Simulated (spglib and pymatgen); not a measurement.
DyAsPt: a form to analyse

The cell below is in an arbitrary setting: basis, origin, orientation and order of atoms are not standard.

```
DyAsPt
1.0
   -2.13002     3.68930     0.00000
    2.13002     3.68930     0.00000
    4.26004     0.00000   -15.32744
As Dy Pt
4 4 4
Cartesian
  2.56261   1.98119  -8.46320
  0.43259   0.75147  -0.79948
  0.43259   5.67049  -4.36372
  2.56261   4.44077 -12.02744
  0.43259   3.21098  -6.41346
  4.69263   3.21098 -10.24532
  4.69263   3.21098 -14.07718
  0.43259   3.21098  -2.58160
  2.56261   4.44077  -4.65724
  0.43259   5.67049  -0.50596
  2.56261   4.44077  -8.16968
  2.56261   1.98119 -12.32096
```

Task: What is the symmetry of this crystal? Give space group, standard cell and sites.

Result: Hexagonal, point group 6/mmm, Pearson symbol hP12; the primitive cell holds 12 atoms. Sites, in one of the equivalent choices of origin:

Space group P6₃/mmc (No. 194); a = 4.260 Å, b = 4.260 Å, c = 15.327 Å, α = 90.00°, β = 90.00°, γ = 120.00°

```json
[
 {"atom": "Dy", "site": "2a", "symmetry": "-3m.", "x": "0.0000", "y": "0.0000", "z": "0.0000"},
 {"atom": "Dy", "site": "2b", "symmetry": "-6m2", "x": "0.0000", "y": "0.0000", "z": "0.2500"},
 {"atom": "As", "site": "4f", "symmetry": "3m.", "x": "0.6667", "y": "0.3333", "z": "0.1163"},
 {"atom": "Pt", "site": "4f", "symmetry": "3m.", "x": "0.3333", "y": "0.6667", "z": "0.1354"}
]
```

The structure is the DFT-relaxed one (GGA, GGA+U or r2SCAN) of Materials Project entry mp-1103232. (spglib and pymatgen; tolerance 0.01 Å.)
